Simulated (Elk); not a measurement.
Elk 10.2.4, DFT, PBE, spin-polarised, all-electron FP-LAPW, Elk's shipped species files: a generated cell (prototype structure at a guessed volume, not a measured phase) of EuTiO3 (space group P1 as run) (TiEuO3), 5 atoms, spin-polarised from a ferromagnetic start. Basis and mesh were picked for this test and aren't claimed converged.

cell: 3.87, 3.87, 3.96 Å; 90, 90, 90°
task: ground state
xctype: 20
spinpol: true
reducebf: 0.5
swidth: 0.004 Hartree
k mesh (ngridk): 6×6×6
maxscl: 100
rgkmax: 7 (default)
empty states an atom (nempty): 4 (default)
epspot (Hartree): 1e-06 (default)
epsengy (Hartree): 0.0001 (default)
k-points after symmetry (for each spin): 216
largest matrix size: 460
valence states: 88

Settings of this run: mixtype = 1, beta0 = 0.05; 4 threads, 1 BLAS thread.

```
loop  total energy (Hartree)  RMS change in potential
----  ----------------------  -----------------------
1             -11765.3520161                        -
2             -12001.1545029              1.735409670
3             -11985.7840372              1.485832570
4             -11966.8321655              1.187943777
5             -11941.6917351             0.8842534892
6             -11932.3838274             0.6212262577
7             -11946.6986714             0.3985211658
8             -11940.1849655             0.2378956216
9             -11938.4752925             0.1366758475
10            -238921.894762              1201.541945
11             34774.2766996              427.5265336
12             26037.2706359              305.4729442
13             23972.5653453              231.3259064
14             8316.98349962              120.3853216
…                          …                        …
51            -2643.13696181              53.97220695
52            -27155.3929072              77.37981111
53            -38427.7978145              137.4440313
54             11725.2302784              132.8318083
55            -70979.9573545              313.7991751
56            -6347.47933486              37.26722447
57            -12121.4967699              5.709250512
58            -36140.1583031              121.6090931
…                          …                        …
93            -13475.6067286              4.757628142
94            -11125.9572038              7.687276226
95            -6958.51703463              29.40770341
96            -19150.2565523              35.24534987
97             989.304873386              71.94229038
98            -34324.7954449              117.8269704
99            -18074.2774860              29.53556809
100           -16179.3474188                        -
```

The run ended without self-consistency in 100 loops.

Task: Which change of settings makes this cycle converge?

Result: One answer among several that fit: mixtype = 3 (default), beta0 = not set, mixsdb = 20, broydpm = [0.4, 0.15] (default) (28 self-consistent loops) or mixtype = 3 (default), beta0 = not set, mixsdb = 8, broydpm = [0.4, 0.15] (default) (30 self-consistent loops) or mixtype = 3 (default), beta0 = not set, mixsdb = 12, broydpm = [0.4, 0.15] (default) (30 self-consistent loops), all else kept. The other changes of this size gave: mixtype = 3 (default), beta0 = not set, mixsdb = 3, broydpm = [0.4, 0.15] (default) (45); mixtype = 3 (default), beta0 = not set, mixsdb = 5 (default), broydpm = [0.4, 0.15] (default) (53); mixtype = 3 (default), beta0 = not set, mixsdb = 5 (default), broydpm = [0.05, 0.15] (57); mixtype = 3 (default), beta0 = not set, mixsdb = 2, broydpm = [0.4, 0.15] (default) (not converged). Counts are of single runs.
